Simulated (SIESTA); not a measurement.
SIESTA 5.4.2, DFT, PBE, numerical atomic orbitals DZP, PseudoDojo PBE standard norm-conserving (rewritten from UPF to PSML): wurtzite GaN, atoms displaced (Ga64N64), 128 atoms. Basis and mesh were picked for this test and aren't claimed converged.

```json
{
 "cell": "12.76, 12.76, 10.37 Å; 90, 90, 120°",
 "distance_to_the_nearest_atom": "1.83 to 1.96 Å",
 "task": "scf",
 "k mesh": "1×1×1",
 "PAO.BasisSize": "DZP",
 "PAO.EnergyShift": "0.01 Ry",
 "MeshCutoff": "300 Ry",
 "ElectronicTemperature": "300 K",
 "MaxSCFIterations": "200",
 "SCF.Mixer.Method": "Pulay",
 "SCF.Mixer.Weight": "0.25",
 "SCF.Mixer.History": "6",
 "SCF.DM.Tolerance": "0.0001",
 "SolutionMethod": "diagon (default)",
 "Diag.Algorithm": "Divide-and-Conquer (default)",
 "SCF.Mix": "Hamiltonian (default)",
 "SCF.H.Tolerance": "0.001 eV (default)",
 "SCF.Mixer.Variant": "stable (default)",
 "k-points": "1",
 "basis_orbitals": "1984",
 "electrons": "1152",
 "real_space_mesh": "120×120×120"
}
```

Hardware: AMD EPYC (Zen 5), 96 cores on 1 socket, no SMT, 12 L3 cache groups.

Wall times, medians of two to five repeats, each run alone on the node (launch to exit). Unless noted, each process is bound to its own block of adjacent cores. Build: conda-forge: Open MPI, OpenBLAS, ScaLAPACK, ELSI, no OpenMP. Other compilers and libraries give other times. Scratch files lie in a memory file system.

Ways to run it:
- 32 ranks
- 24 ranks
- 64 ranks
- 48 ranks
- 8 ranks
- 16 ranks
- 96 ranks

Q: Which of these needs the most memory in all, and which the least?

A: Most: 96 ranks, 17 GiB; least: 8 ranks, 3.5 GiB (peak over all processes with shared segments and scratch files, sampled up to once a second, or the high-water mark of the largest process where that is more).

```json
[
 {"way": "8 ranks", "memory in all": "3.5 GiB", "wall time": "52 s"},
 {"way": "16 ranks", "memory in all": "4.9 GiB", "wall time": "28 s"},
 {"way": "24 ranks", "memory in all": "6.1 GiB", "wall time": "21 s"},
 {"way": "32 ranks", "memory in all": "7.4 GiB", "wall time": "17 s"},
 {"way": "48 ranks", "memory in all": "9.9 GiB", "wall time": "14 s"},
 {"way": "64 ranks", "memory in all": "12 GiB", "wall time": "12 s"},
 {"way": "96 ranks", "memory in all": "17 GiB", "wall time": "13 s"}
]
```
